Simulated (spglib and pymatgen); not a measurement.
## Ir₃Rh in I4/mmm

Space group I4/mmm (No. 139); a = b = 3.838 Å, c = 7.685 Å, α = β = γ = 90.00°

| atom | site | symmetry | x | y | z |
|---|---|---|---|---|---|
| Ir | 4d | -4m2 | 0.0000 | 0.5000 | 0.2500 |
| Ir | 2b | 4/mmm | 0.0000 | 0.0000 | 0.5000 |
| Rh | 2a | 4/mmm | 0.0000 | 0.0000 | 0.0000 |

In the conventional cell, repeated periodically, the Ir atom at (0.0000, 0.5000, 0.2500) of the first cell is replaced by Sc; no atom relaxes.

What space group results, and how do the sites split?

Tetragonal, point group -42m (order 8, from 16), Pearson symbol tP8. (No energy is implied.) Sites in one of the equivalent settings:

Space group P-4m2 (No. 115); a = 3.8382 Å, b = 3.8382 Å, c = 7.6854 Å, α = 90.00°, β = 90.00°, γ = 90.00°

| atom | site | symmetry | x | y | z |
|---|---|---|---|---|---|
| Sc | 1b | -4m2 | 0.5000 | 0.5000 | 0.0000 |
| Ir | 1a | -4m2 | 0.0000 | 0.0000 | 0.0000 |
| Ir | 2g | 2mm. | 0.5000 | 0.0000 | 0.2500 |
| Rh | 2g | 2mm. | 0.0000 | 0.5000 | 0.2500 |
| Ir | 1d | -4m2 | 0.0000 | 0.0000 | 0.5000 |
| Ir | 1c | -4m2 | 0.5000 | 0.5000 | 0.5000 |

Coordinates from mp-863709 of the Materials Project (computed, not measured). By spglib and pymatgen, symprec 0.01 Å.
